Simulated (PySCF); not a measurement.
Gas-phase reaction: SiHF + 3 HF ⇌ SiF4 + 4 H

Energies from PySCF, thermal terms from the rigid-rotor harmonic-oscillator model, ideal gas at 1 bar. † marks an energy on the PBE0/def2-TZVP geometry and frequencies; other levels use their own. MP2 and CCSD(T) freeze the core. Open shells (unrestricted): H (multiplicity 2); the rest are closed-shell singlets. B3LYP is the form with VWN-RPA correlation. SiHF: computed as isolated molecules; such fragments, hydroxides, amides, oligomers or adducts are transient or little studied in the gas. MP2 isn't extrapolated to the basis-set limit; its ΔH°(298 K) is 162.2 kJ in def2-SVP and 170.9 kJ in def2-TZVPP. CCSD(T) isn't extrapolated to the basis-set limit; its ΔH°(298 K) is 238.1 kJ in def2-SVP and 235.1 kJ in def2-TZVPP. The harmonic model lacks anharmonicity and excited electronic states, which grow with temperature; levels with a mode under 35 cm⁻¹ are left out.

ΔH° and ΔS° at 298 K: B3LYP/def2-TZVP† 243 kJ, -18 J/K; CCSD(T)/def2-TZVPP† 235 kJ, -18 J/K; MP2/def2-SVP† 162 kJ, -18 J/K; PBE0/def2-SVP† 210 kJ, -18 J/K; PBE0/def2-TZVP 198 kJ, -18 J/K; LDA/def2-TZVP† 248 kJ, -18 J/K.

### Question
With the heat capacities included, give log10 K (1 bar) at 500, 800, 1200, 1400, 2500 K from B3LYP/def2-TZVP†, CCSD(T)/def2-TZVPP†, MP2/def2-SVP†, PBE0/def2-SVP†, PBE0/def2-TZVP, LDA/def2-TZVP†.

### Answer
```csv
T (K),B3LYP/def2-TZVP†,CCSD(T)/def2-TZVPP†,MP2/def2-SVP†,PBE0/def2-SVP†,PBE0/def2-TZVP,LDA/def2-TZVP†
500,-26.0,-25.3,-17.6,-22.7,-21.4,-26.6
800,-16.0,-15.6,-10.8,-13.9,-13.1,-16.4
1200,-10.1,-9.8,-6.6,-8.7,-8.2,-10.4
1400,-8.4,-8.1,-5.4,-7.2,-6.7,-8.6
2500,-3.4,-3.2,-1.7,-2.7,-2.4,-3.5
```
